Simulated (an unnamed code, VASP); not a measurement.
# GaCuAsCl in two plane-wave programs, part 3 of 3

One calculation is typed for both programs; each brings its own data sets. How far apart do they land? Of the first pair: The structure shown is the start of the unnamed-code relaxation below; VASP solves that cell, so the two are compared at the walk's first step.

VASP 6.6.1 and the unnamed code.

So far. Step 4 (Side by side): The forces differ by 2.9 meV/Å r.m.s., which is 1.1 % of the r.m.s. force of 0.273 eV/Å (both taken over all components). Moments aren't recorded for both runs of this pair, so they may hold unlike magnetic states. Step 5 (unnamed code: relaxation, PBE): This is the run of step 2 again, met here at its other cell.

**6. VASP: single point, PBE, cell relaxed in part, pair 2**

Level of this step: PBE, zero-moment start; plane waves and PAW (Ga_d, As, Cu, Cl) (VASP).

The same cell, functional, mesh and smearing now go to VASP, with its own data sets.

Input file INCAR:

```
SYSTEM = GaCuAsCl
PREC = Accurate
ENCUT = 600
EDIFF = 1E-06
NELM = 200
ISMEAR = -1
SIGMA = 0.02
LREAL = .FALSE.
ALGO = Normal
GGA = PE
NBANDS = 97
ISPIN = 2
MAGMOM = -0 -0 0 -0 -0 -0 0 0 0 0 -0 -0 0 -0 -0 -0
LASPH = .TRUE.
LMAXMIX = 4
LORBIT = 11
LWAVE = .FALSE.
LCHARG = .FALSE.
ISIF = 2
GGA_COMPAT = .FALSE.
KPAR = 4
```

Input file POSCAR:

```
GaCuAsCl
1.0
    3.8897944033      0.0000000000      0.0000000000
    0.0000000000      3.8897944033      0.0000000000
    0.0000000000      0.0000000000     23.2663050410
Ga As Cu Cl
4 4 4 4
Direct
    0.0000000000      0.0000000000      0.0034892933
    0.5000000000      0.5000000000      0.1350699323
    0.0000000000      0.0000000000      0.2638492690
    0.5000000000      0.5000000000      0.3920557636
    0.5000000000      0.0000000000      0.0689559576
    0.0000000000      0.5000000000      0.1983670044
    0.5000000000      0.0000000000      0.3265740473
    0.0000000000      0.5000000000      0.4546308345
    0.0000000000      0.0000000000      0.5121015236
    0.5000000000      0.5000000000      0.6338287760
    0.0000000000      0.0000000000      0.7492728089
    0.5000000000      0.5000000000      0.8651425575
    0.5000000000      0.0000000000      0.5817001588
    0.0000000000      0.5000000000      0.6955711522
    0.5000000000      0.0000000000      0.8097303533
    0.0000000000      0.5000000000      0.9229448018
```

Input file KPOINTS:

```
Automatic mesh
0
Gamma
6 6 1
0 0 0
```

Potentials, in the order of the species: Ga_d, As, Cu and Cl (PBE family, release 64).

Launch:

```
mpirun -np 4 vasp_std
```

What it wrote:

```text
[... set-up lines as in an earlier step ...]
 entering main loop
       N       E                     dE             d eps       ncg     rms          rms(c)
DAV:   1     0.172860266454E+04    0.17286E+04   -0.62890E+04  7025   0.217E+03
DAV:   2     0.371202762070E+03   -0.13574E+04   -0.12600E+04  6208   0.646E+02
DAV:   3    -0.544670898980E+01   -0.37665E+03   -0.34988E+03  6952   0.248E+02
DAV:   4    -0.580630589948E+02   -0.52616E+02   -0.50992E+02  9110   0.906E+01
[...]
DAV:  20    -0.569042170956E+02    0.26754E-05   -0.10958E-05  8712   0.411E-02    0.167E-02
DAV:  21    -0.569042159680E+02    0.11276E-05   -0.73429E-06  8311   0.323E-02    0.899E-03
DAV:  22    -0.569042160362E+02   -0.68150E-07   -0.23347E-06  6304   0.176E-02
   1 F= -.56904216E+02 E0= -.56901048E+02  d E =-.633663E-02  mag=    -0.0001
```

OUTCAR, selected parts (step 6):

```text
  Total        5.9098621      4.7104408      0.3875913      0.0000000      0.0000000      0.0000000
  in kB       26.8972090     21.4383532      1.7640216      0.0000000      0.0000000      0.0000000
  external PRESSURE =      16.6998612 kB  Pullay stress =       0.0000000 kB

 POSITION                                       TOTAL-FORCE (eV/Angst)
 -----------------------------------------------------------------------------------
      0.00000      0.00000      0.08118         0.000000      0.000000      0.000917
      1.94490      1.94490      3.14258         0.000000      0.000000     -0.002845
      0.00000      0.00000      6.13880         0.000000      0.000000     -0.005364
      1.94490      1.94490      9.12169         0.000000      0.000000     -0.000784
      1.94490      0.00000      1.60435         0.000000      0.000000      0.006766
      0.00000      1.94490      4.61527         0.000000      0.000000      0.001436
      1.94490      0.00000      7.59817         0.000000      0.000000     -0.001525
      0.00000      1.94490     10.57758         0.000000      0.000000     -0.017112
      0.00000      0.00000     11.91471         0.000000      0.000000      0.025557
      1.94490      1.94490     14.74685         0.000000      0.000000      0.009583
      0.00000      0.00000     17.43281         0.000000      0.000000     -0.001254
      1.94490      1.94490     20.12867         0.000000      0.000000      0.000386
      1.94490      0.00000     13.53401         0.000000      0.000000     -0.007509
      0.00000      1.94490     16.18337         0.000000      0.000000     -0.005024
      1.94490      0.00000     18.83943         0.000000      0.000000      0.000896
      0.00000      1.94490     21.47352         0.000000      0.000000     -0.004124
 -----------------------------------------------------------------------------------
    total drift:                                0.000000      0.000000      0.000433

  FREE ENERGIE OF THE ION-ELECTRON SYSTEM (eV)
  ---------------------------------------------------
  free  energy   TOTEN  =       -56.9042160362 eV

  energy  without entropy=      -56.8978794106  energy(sigma->0) =      -56.90104772

 magnetization (x)
# of ion       s       p       d       tot
------------------------------------------
    1       -0.000  -0.000  -0.000  -0.000
    2       -0.000  -0.000  -0.000  -0.000
    3        0.000  -0.000  -0.000  -0.000
    4        0.000   0.000   0.000   0.000
    5       -0.000  -0.000  -0.000  -0.000
    6        0.000  -0.000  -0.000  -0.000
    7        0.000   0.000   0.000   0.000
    8        0.000   0.000   0.000   0.000
    9        0.000   0.000   0.000   0.000
   10        0.000   0.000  -0.000  -0.000
   11       -0.000  -0.000   0.000   0.000
   12       -0.000  -0.000  -0.000  -0.000
   13        0.000   0.000   0.000   0.000
[...]
--------------------------------------------------
tot         -0.000  -0.000   0.000  -0.000

[... 1 part as in an earlier step ...]

[... 2 further parts left out ...]
[key lines of the parts left out:]
E-fermi :   3.8662
```

The run ends at a pressure of 1.67 GPa, with forces up to 0.026 eV/Å.

**7. Differences**

What differs besides the data sets and the points named for the pairs above, as far as they apply: the data sets hold 216 valence electrons in the unnamed code (on its default PAW (the set named soft_2) files) and 144 in VASP; the cutoff is 420 eV in the unnamed code and 600 eV in VASP; the unnamed code's pressure holds a Pulay correction, VASP's none. Total energies have different zeros and are not compared.

Compared:

```tsv
quantity	unnamed code	VASP	difference
pressure (GPa)	1.49	1.67	-0.18
```

The largest component of a force difference here is 20 meV/Å.

**8. What came out**

```
r.m.s. force difference (single point, PBE, start cell, pair 1)          : 1.1 % of the r.m.s. force
difference in pressure (single point, PBE, cell relaxed in part, pair 2) : -0.18 GPa
```

The r.m.s. force difference is 1.1 % of the r.m.s. force (single point, PBE, start cell, pair 1), within the 3 % picked in this series as the mark of a large difference. The data sets hold unlike numbers of valence electrons (216 in the unnamed code and 144 in VASP), so part of the differences may come from the potentials. Such differences can come from data sets, numerical settings and the points named under the comparisons, not from the functional's error against experiment.

[Lines on the potential files, build, host, timing and source positions are cut from VASP's logs without a mark.]

[Logs are printed without paths, hosts, clocks, repeated set-up lines and the standing remarks that a program may print on its own settings, such as how far it seeks lower states.]

[Hosts, paths, dates, database ids (printed as entryN), source tags and the programs' standing remarks are cut or masked in the printed files.]

[VASP runs that did not converge can be left out without a line of their own.]
